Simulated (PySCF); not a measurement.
Gas-phase reaction: P₂ + H₂ = 2 PH

Computed with PySCF (xtb for GFN2) and rigid-rotor harmonic-oscillator thermochemistry at 1 bar. The comparison is the NASA 1993 polynomial table, which mixes measured and estimated data. † marks an energy on the PBE0/def2-TZVP geometry and frequencies; other levels use their own. 6-31G* has spherical d functions here. Open shells (unrestricted): PH (multiplicity 3); the rest are closed-shell singlets. GFN2 has no spin-polarisation term. B3LYP is the form with VWN-RPA correlation. The harmonic model lacks anharmonicity and excited electronic states, which grow with temperature; levels with a mode under 35 cm⁻¹ are left out. The table's entry may be an old estimate for P₂, PH (not checked at source).

| level | ΔH°(298 K), kJ | minus table | ΔG°(1000 K), kJ |
|---|---|---|---|
| table | 328.5 | - | 286.6 |
| B3LYP/6-31G* | 285.9 | -42.6 | 243.9 |
| GFN2-xTB | 369.9 | 41.4 | 329.1 |
| HF/6-31G* | 53.2 | -275.3 | 10.7 |
| r2SCAN/def2-TZVP† | 288.6 | -39.9 | 246.5 |
| ωB97X-V/def2-TZVP† | 298.8 | -29.7 | 256.7 |
